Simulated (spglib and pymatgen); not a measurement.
The cell below is in an arbitrary setting: basis, origin, orientation and order of atoms are not standard.

```
CELL_PARAMETERS angstrom
      5.86031    -9.64704     0.00000
     17.06085    12.05891     9.90616
      7.84176    12.05891     9.90616
ATOMIC_POSITIONS crystal
  Br 0.96649 0.39649 0.65799
  Br 0.86659 0.59849 0.61509
  Br 0.75639 0.03449 0.73709
  Br 0.26559 0.47419 0.70189
  Br 0.85809 0.72139 0.68549
  Br 0.19599 0.67409 0.67509
  Br 0.07019 0.00449 0.69009
  Br 0.76489 0.91159 0.66669
  Br 0.15889 0.83609 0.68979
  Br 0.42699 0.95889 0.67709
  Br 0.31149 0.31649 0.67609
  Br 0.35739 0.15879 0.65029
  Br 0.46409 0.79689 0.66239
  Br 0.55279 0.62849 0.66209
  Br 0.65649 0.23649 0.69419
  C  0.57759 0.50629 0.54789
  C  0.99879 0.24949 0.57139
  C  0.62419 0.38349 0.78079
  C  0.04539 0.12669 0.80429
  Pr 0.19519 0.76209 0.18449
  Pr 0.73249 0.06099 0.10069
  Pr 0.70799 0.17269 0.17639
  Pr 0.91499 0.46029 0.17579
  Pr 0.64899 0.45059 0.27669
  Pr 0.42779 0.87089 0.16769
  Pr 0.51979 0.68729 0.19239
  Pr 0.10319 0.94569 0.15979
  Pr 0.89049 0.57199 0.25149
  Pr 0.97399 0.18239 0.07549
```

Problem. Find the space group, the conventional cell and the occupied Wyckoff positions.

Solution. Triclinic, point group -1, Pearson symbol aP29; the primitive cell holds 29 atoms. Sites, in one of the equivalent choices of origin:

Space group P-1 (No. 2); a = 9.2191 Å, b = 10.2150 Å, c = 11.1376 Å, α = 70.31°, β = 66.26°, γ = 70.80°

| atom | site | symmetry | x | y | z |
|---|---|---|---|---|---|
| Pr | 2i | 1 | 0.6655 | 0.2481 | 0.1691 |
| Pr | 2i | 1 | 0.1707 | 0.4297 | 0.0460 |
| Pr | 2i | 1 | 0.0791 | 0.1788 | 0.8871 |
| Pr | 2i | 1 | 0.2473 | 0.5400 | 0.6435 |
| Pr | 2i | 1 | 0.0284 | 0.1028 | 0.2653 |
| C | 2i | 1 | 0.8797 | 0.3590 | 0.1717 |
| C | 2i | 1 | 0.9559 | 0.2955 | 0.0616 |
| Br | 1e | -1 | 0.5000 | 0.5000 | 0.0000 |
| Br | 2i | 1 | 0.1330 | 0.8141 | 0.4667 |
| Br | 2i | 1 | 0.2579 | 0.0279 | 0.6434 |
| Br | 2i | 1 | 0.3371 | 0.1659 | 0.2210 |
| Br | 2i | 1 | 0.4515 | 0.3677 | 0.4143 |
| Br | 2i | 1 | 0.0533 | 0.5567 | 0.2980 |
| Br | 2i | 1 | 0.2350 | 0.9069 | 0.0619 |
| Br | 2i | 1 | 0.3882 | 0.2706 | 0.8165 |

The structure is the DFT-relaxed one (GGA, GGA+U or r2SCAN) of Materials Project entry mp-862839. Analysis: spglib and pymatgen, 0.01 Å.
